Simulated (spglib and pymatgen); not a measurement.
The cell below is in an arbitrary setting: basis, origin, orientation and order of atoms are not standard.

```
NaSbF4
1.0
    7.97903     5.45371     0.00000
   -0.73162     0.00000     8.37793
    7.97903     0.00000     0.00000
F Na Sb
16 4 4
Direct
  0.74686   0.69589   0.96949
  0.77398   0.24487   0.15657
  0.24686   0.74487   0.68369
  0.19103   0.05478   0.95799
  0.37238   0.63232   0.83297
  0.82981   0.55478   0.31921
  0.87238   0.80844   0.56917
  0.64846   0.13232   0.55689
  0.83150   0.12159   0.76874
  0.68934   0.81917   0.35732
  0.27398   0.19589   0.44237
  0.18934   0.62159   0.41090
  0.32981   0.88598   0.16807
  0.69103   0.38598   0.80685
  0.33150   0.31917   0.71516
  0.14846   0.30844   0.29309
  0.55175   0.63355   0.90593
  0.05175   0.80721   0.13747
  0.46909   0.13355   0.98859
  0.96909   0.30721   0.22013
  0.54932   0.60489   0.43905
  0.04932   0.83587   0.60921
  0.47152   0.10489   0.51685
  0.97152   0.33587   0.68701
```

### Question
Reduce this cell to its standard setting and name the space group.

### Answer
Monoclinic, point group 2/m, Pearson symbol mP24; the primitive cell holds 24 atoms. Sites, in one of the equivalent choices of origin:

Space group P2₁/c (No. 14); a = 7.979 Å, b = 5.454 Å, c = 8.410 Å, α = 90.00°, β = 94.99°, γ = 90.00°

```csv
atom,site,symmetry,x,y,z
Na,4e,1,0.1342,0.7087,0.1632
Sb,4e,1,0.3351,0.2111,0.3655
F,4e,1,0.8256,0.4306,0.0844
F,4e,1,0.1181,0.3880,0.3381
F,4e,1,0.6071,0.0136,0.2745
F,4e,1,0.2768,0.0711,0.1512
```

Structure: Materials Project mp-29269, relaxed with DFT. By spglib and pymatgen, symprec 0.01 Å.
